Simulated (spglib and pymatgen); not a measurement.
## Fe₃Ge in P6₃/mmc

Space group P6₃/mmc (No. 194); a = 5.1749 Å, b = 5.1749 Å, c = 4.2225 Å, α = 90.00°, β = 90.00°, γ = 120.00°

```csv
atom,site,symmetry,x,y,z
Fe,6h,mm2,0.3219,0.1610,0.2500
Ge,2c,-6m2,0.3333,0.6667,0.2500
```

In the conventional cell, repeated periodically, the Ge atom at (0.3333, 0.6667, 0.2500) of the first cell is replaced by Sc; no atom relaxes.

Task: Give the symmetry of the changed crystal and its independent sites.

Result: Hexagonal, point group -6m2 (order 12, from 24), Pearson symbol hP8. Geometry alone; nothing is said of energy. Sites in one of the equivalent settings:

Space group P-6m2 (No. 187); a = 5.1749 Å, b = 5.1749 Å, c = 4.2225 Å, α = 90.00°, β = 90.00°, γ = 120.00°

```csv
atom,site,symmetry,x,y,z
Fe,3j,mm2,0.3219,0.1610,0.0000
Fe,3k,mm2,0.1610,0.3219,0.5000
Sc,1c,-6m2,0.3333,0.6667,0.0000
Ge,1f,-6m2,0.6667,0.3333,0.5000
```

The structure is the DFT-relaxed one (GGA, GGA+U or r2SCAN) of Materials Project entry mp-21078. By spglib and pymatgen, symprec 0.01 Å.
